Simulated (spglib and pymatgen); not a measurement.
```cif
data_In3Rh3Sm3
_chemical_formula_sum 'Sm3 In3 Rh3'
_space_group_name_H-M_alt 'P-62m'
_space_group_IT_number 189
_space_group_name_Hall 'P -6 -2'
_cell_length_a 7.53123
_cell_length_b 7.53123
_cell_length_c 4.00772
_cell_angle_alpha 90.000
_cell_angle_beta 90.000
_cell_angle_gamma 120.000
loop_
_atom_site_label
_atom_site_type_symbol
_atom_site_symmetry_multiplicity
_atom_site_Wyckoff_symbol
_atom_site_fract_x
_atom_site_fract_y
_atom_site_fract_z
_atom_site_occupancy
Sm1 Sm 3 g 0.59098 0.59098 0.50000 1
In1 In 3 f 0.25213 0.25213 0.00000 1
Rh1 Rh 2 c 0.33333 0.66667 0.00000 1
Rh2 Rh 1 b 0.00000 0.00000 0.50000 1
```

Compute the powder pattern for Co Kα radiation (λ = 1.79026 Å).

Simulated powder pattern, Co Kα, λ = 1.79026 Å (kinematic, ideal powder, no thermal factors, no anomalous dispersion; the 30 strongest lines at most, above 1 %, up to 2θ = 90°):

```
2θ (°)  d (Å)  I/Imax (%)         hkl
------  -----  ----------  ----------
27.50   3.766         1.3  (1 1 -2 0)
31.86   3.261         6.1  (2 0 -2 0)
38.07   2.744         100  (1 1 -2 1)
41.45   2.530          91  (2 0 -2 1)
42.58   2.465          49  (2 1 -3 0)
48.63   2.174          32  (3 0 -3 0)
50.47   2.100          23  (2 1 -3 1)
53.06   2.004          26      (0002)
56.77   1.883         3.6  (2 2 -4 0)
59.32   1.809          11  (3 1 -4 0)
63.24   1.707         1.9  (2 0 -2 2)
63.37   1.704         2.3  (2 2 -4 1)
65.76   1.649          17  (3 1 -4 1)
66.59   1.631         2.8  (4 0 -4 0)
70.29   1.555          23  (2 1 -3 2)
72.69   1.510         1.7  (4 0 -4 1)
73.49   1.496         2.6  (3 2 -5 0)
74.82   1.473          18  (3 0 -3 2)
77.94   1.423         4.9  (4 1 -5 0)
79.37   1.402          29  (3 2 -5 1)
81.44   1.372         2.6  (2 2 -4 2)
83.62   1.343         9.1  (3 1 -4 2)
83.73   1.341         6.2  (4 1 -5 1)
86.66   1.304         4.7  (5 0 -5 0)
```

Coordinates from mp-20789 of the Materials Project (computed, not measured). (spglib and pymatgen; tolerance 0.01 Å.)
